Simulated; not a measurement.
Migration barriers of vacancies in oxides: PBE bands (plane waves to 420 eV, PAW, climbing-image NEB) beside the CHGNet universal potential on its own band (it has no charge state). Forward barriers of single hops from the lowest site run, static nuclei, no finite-size correction. The rows are a random draw from the bands that converged and passed our checks of state and shape. Saddle orders were checked for a part of the study's bands only and are not shown. Vacancies start on their lattice site; split forms were not set up. Charge states are imposed. Spin-orbit coupling is left out.

```
Defect                                                                      Route  Hop (Å), direction in the unit cell  End over start, densest mesh run (eV)                               Cell and PBE mesh  CHGNet k-points  PBE (eV)
----------------------------------------------  ---------------------------------  -----------------------------------  -------------------------------------  ----------------------------------------------  ---------------  --------
O vacancy in monoclinic HfO2, charge +2         a nearby O jumps into the vacancy     1.90 along (-0.36, -0.08, -0.13)                                   0.62                                     96 sites, Γ             none      0.68
O vacancy in rutile SnO2, charge +2             a nearby O jumps into the vacancy      2.37 along (-0.35, -0.35, 0.00)                                   0.00  72 sites, one k-point at (0.250, 0.250, 0.250)             none      1.09
O vacancy in corundum, charge +2                a nearby O jumps into the vacancy      2.32 along (-0.56, -0.28, 0.00)                                   0.00                                    120 sites, Γ             none      0.88
O vacancy in polar orthorhombic HfO2, charge 0  a nearby O jumps into the vacancy       2.42 along (0.04, 0.00, -0.47)                                   0.00                                     96 sites, Γ             none      2.31
O vacancy in TeO2 (P4_12_12), charge +2         a nearby O jumps into the vacancy        2.93 along (0.39, 0.07, 0.28)                                   0.00                                     48 sites, Γ             none      0.68
O vacancy in corundum, charge +2                a nearby O jumps into the vacancy       2.58 along (0.34, 0.04, -0.16)                                   0.00                                    120 sites, Γ             none      1.77
```

Q: What does CHGNet give for each row, and how does it differ from PBE over these rows?

A: In the order of the rows: 0.52, 1.32, 0.99, 0.50, 0.33, 1.54 eV. Against PBE it lies higher in 2 of 6 rows and lower in 4 (differences over 0.07 eV). The mean difference is -0.37 eV (median -0.20) and the mean size 0.48 eV; the largest, -1.81 eV, is in row 4.
